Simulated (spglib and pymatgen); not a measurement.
```yaml
crystal:
  lattice:
    - [6.51310, -3.79072, 0.00000]
    - [6.51310, 3.79072, 0.00000]
    - [-3.20225, 0.00000, 5.79597]
  atoms:
    - { symbol: Ag, position: [0.29188, 0.29188, 0.03288] }
    - { symbol: Ag, position: [0.58833, 0.58833, 0.80045] }
    - { symbol: Ag, position: [0.00062, 0.00062, 0.00579] }
    - { symbol: P, position: [0.81014, 0.81014, 0.04382] }
    - { symbol: P, position: [0.49117, 0.49117, 0.05214] }
    - { symbol: P, position: [0.08305, 0.08305, 0.72791] }
    - { symbol: P, position: [0.26431, 0.77689, 0.53071] }
    - { symbol: P, position: [0.77689, 0.26431, 0.53071] }
    - { symbol: P, position: [0.61310, 0.91104, 0.50090] }
    - { symbol: P, position: [0.91104, 0.61310, 0.50090] }
    - { symbol: P, position: [0.61116, 0.05486, 0.27147] }
    - { symbol: P, position: [0.05486, 0.61116, 0.27147] }
    - { symbol: P, position: [0.35154, 0.80792, 0.26563] }
    - { symbol: P, position: [0.80792, 0.35154, 0.26563] }
```

Question: Write the same structure as an XYZ file.

Answer: 
```xyz
14
Lattice="6.5131 -3.7907 0.0000 6.5131 3.7907 0.0000 -3.2023 0.0000 5.7960" Properties=species:S:1:pos:R:3 pbc="T T T"
Ag     3.6968     0.0000     0.1906
Ag     5.1005     0.0000     4.6394
Ag    -0.0105     0.0000     0.0336
P     10.4127     0.0000     0.2540
P      6.2311     0.0000     0.3022
P     -1.2491     0.0000     4.2189
P      5.0820     1.9430     3.0760
P      5.0820    -1.9430     3.0760
P      8.3229     1.1294     2.9032
P      8.3229    -1.1294     2.9032
P      3.4685    -2.1088     1.5734
P      3.4685     2.1088     1.5734
P      6.7011     1.7300     1.5396
P      6.7011    -1.7300     1.5396
```

Coordinates from mp-27821 of the Materials Project (computed, not measured). By spglib and pymatgen, symprec 0.01 Å.
